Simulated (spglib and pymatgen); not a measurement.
GdY(CoB)4: a form to analyse

This cell was written in a non-standard basis with a shifted origin.

```
CELL_PARAMETERS angstrom
      2.28735    -7.83943     6.02188
      2.94278     1.33031    -1.48325
      8.55348    -2.95719     5.80297
ATOMIC_POSITIONS crystal
  B  0.19793 0.07630 0.49126
  B  0.20219 0.08056 0.99126
  B  0.50645 0.38482 0.49126
  B  0.50219 0.38056 0.99126
  Co 0.60018 0.97855 0.99126
  Co 0.10420 0.48257 0.99126
  Co 0.60420 0.98257 0.49126
  Co 0.10018 0.47855 0.49126
  Gd 0.85219 0.73056 0.99126
  Y  0.85219 0.73056 0.49126
```

### Question
Determine the space group and list the independent atoms.

### Answer
Tetragonal, point group 4/mmm, Pearson symbol tP10; the primitive cell holds 10 atoms. Sites, in one of the equivalent choices of origin:

Space group P4/mmm (No. 123); a = b = 3.554 Å, c = 9.504 Å, α = β = γ = 90.00°

```csv
atom,site,symmetry,x,y,z
Y,1d,4/mmm,0.5000,0.5000,0.5000
Gd,1a,4/mmm,0.0000,0.0000,0.0000
Co,4i,2mm.,0.0000,0.5000,0.2520
B,2h,4mm,0.5000,0.5000,0.1543
B,2g,4mm,0.0000,0.0000,0.3500
```

Structure: Materials Project mp-1224503, relaxed with DFT. Worked out with spglib and pymatgen to 0.01 Å.
